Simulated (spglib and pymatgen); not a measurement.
```cif
data_Br24Cu4Rb8Tl4
_chemical_formula_sum 'Rb8 Tl4 Cu4 Br24'
_space_group_name_H-M_alt 'Fm-3m'
_space_group_IT_number 225
_space_group_name_Hall '-F 4 2 3'
_cell_length_a 10.97810
_cell_length_b 10.97810
_cell_length_c 10.97810
_cell_angle_alpha 90.000
_cell_angle_beta 90.000
_cell_angle_gamma 90.000
loop_
_atom_site_label
_atom_site_type_symbol
_atom_site_symmetry_multiplicity
_atom_site_Wyckoff_symbol
_atom_site_fract_x
_atom_site_fract_y
_atom_site_fract_z
_atom_site_occupancy
Rb1 Rb 8 c 0.25000 0.25000 0.25000 1
Tl1 Tl 4 a 0.00000 0.00000 0.00000 1
Cu1 Cu 4 b 0.50000 0.50000 0.50000 1
Br1 Br 24 e 0.00000 0.00000 0.26301 1
```

**Question.** How many optical modes are there at Γ, of which symmetry, and which show in IR and Raman spectra?

**Answer.** Point group m-3m, 10 atoms in the primitive cell, 30 modes. Γ = A1g + Eg + T1g + 2T2g + 5T1u + T2u. Acoustic: T1u. IR active: 4T1u. Raman active: A1g + Eg + 2T2g. Silent: T1g + T2u. (Labels as in phonopy's character tables, standard setting.)

The structure is the DFT-relaxed one (GGA, GGA+U or r2SCAN) of Materials Project entry mp-1111484. (spglib and pymatgen; tolerance 0.01 Å.)
